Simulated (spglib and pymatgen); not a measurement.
# TbGeIr in Pnma

```cif
data_Ge4Ir4Tb4
_chemical_formula_sum 'Tb4 Ge4 Ir4'
_space_group_name_H-M_alt 'Pnma'
_space_group_IT_number 62
_space_group_name_Hall '-P 2ac 2n'
_cell_length_a 6.90256
_cell_length_b 4.30767
_cell_length_c 7.56813
_cell_angle_alpha 90.000
_cell_angle_beta 90.000
_cell_angle_gamma 90.000
loop_
_atom_site_label
_atom_site_type_symbol
_atom_site_symmetry_multiplicity
_atom_site_Wyckoff_symbol
_atom_site_fract_x
_atom_site_fract_y
_atom_site_fract_z
_atom_site_occupancy
Tb1 Tb 4 c 0.00151 0.25000 0.69183 1
Ge1 Ge 4 c 0.29416 0.25000 0.39096 1
Ir1 Ir 4 c 0.15922 0.25000 0.06662 1
```

Task: Decompose the zone-centre vibrations into irreducible representations and say which are IR or Raman active.

Result: Point group mmm, 12 atoms in the primitive cell, 36 modes. Γ = 6Ag + 3B1g + 6B2g + 3B3g + 3Au + 6B1u + 3B2u + 6B3u. Acoustic: B1u + B2u + B3u. IR active: 5B1u + 2B2u + 5B3u. Raman active: 6Ag + 3B1g + 6B2g + 3B3g. Silent: 3Au. (Labels as in phonopy's character tables, standard setting.)

Task: Can this crystal be polar, piezoelectric or chiral, and how many independent tensor components has it?

Result: 
- Point group: mmm
- Centre of inversion: yes
- Chiral (Sohncke) group: no
- Spontaneous polarisation: forbidden
- Dielectric tensor: 3 independent; non-zero ε11, ε22, ε33
- Piezoelectric tensor: all zero
- Elastic tensor: 9 independent; non-zero C11, C12, C13, C22, C23, C33, C44, C55, C66

(Cartesian frame: a along x, b in the xy plane; Voigt indices.)

The structure is the DFT-relaxed one (GGA, GGA+U or r2SCAN) of Materials Project entry mp-22755. By spglib and pymatgen, symprec 0.01 Å.
